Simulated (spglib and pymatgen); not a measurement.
```
CELL_PARAMETERS angstrom
      0.00000     5.02156     5.02156
      5.02156     0.00000     5.02156
      5.02156     5.02156     0.00000
ATOMIC_POSITIONS crystal
  Lu 0.12500 0.12500 0.62500
  Lu 0.12500 0.62500 0.12500
  Lu 0.12500 0.12500 0.12500
  Lu 0.62500 0.12500 0.12500
  Ti 0.62500 0.62500 0.12500
  Ti 0.62500 0.12500 0.62500
  Ti 0.62500 0.62500 0.62500
  Ti 0.12500 0.62500 0.62500
  O  0.25000 0.25000 0.25000
  O  0.00000 0.00000 0.00000
  O  0.54146 0.95854 0.54146
  O  0.29146 0.70854 0.70854
  O  0.95854 0.54146 0.95854
  O  0.70854 0.29146 0.29146
  O  0.54146 0.54146 0.95854
  O  0.70854 0.29146 0.70854
  O  0.95854 0.95854 0.54146
  O  0.29146 0.70854 0.29146
  O  0.95854 0.54146 0.54146
  O  0.70854 0.70854 0.29146
  O  0.54146 0.95854 0.95854
  O  0.29146 0.29146 0.70854
```

Give it as an XYZ file.


```xyz
22
Lattice="0.0000 5.0216 5.0216 5.0216 0.0000 5.0216 5.0216 5.0216 0.0000" Properties=species:S:1:pos:R:3 pbc="T T T"
Lu     3.7662     3.7662     1.2554
Lu     3.7662     1.2554     3.7662
Lu     1.2554     1.2554     1.2554
Lu     1.2554     3.7662     3.7662
Ti     3.7662     3.7662     6.2770
Ti     3.7662     6.2770     3.7662
Ti     6.2770     6.2770     6.2770
Ti     6.2770     3.7662     3.7662
O      2.5108     2.5108     2.5108
O      0.0000     0.0000     0.0000
O      7.5323     5.4379     7.5323
O      7.1160     5.0216     5.0216
O      7.5323     9.6267     7.5323
O      2.9272     5.0216     5.0216
O      7.5323     7.5323     5.4379
O      5.0216     7.1160     5.0216
O      7.5323     7.5323     9.6267
O      5.0216     2.9272     5.0216
O      5.4379     7.5323     7.5323
O      5.0216     5.0216     7.1160
O      9.6267     7.5323     7.5323
O      5.0216     5.0216     2.9272
```

The structure is the DFT-relaxed one (GGA, GGA+U or r2SCAN) of Materials Project entry mp-3200. (spglib and pymatgen; tolerance 0.01 Å.)
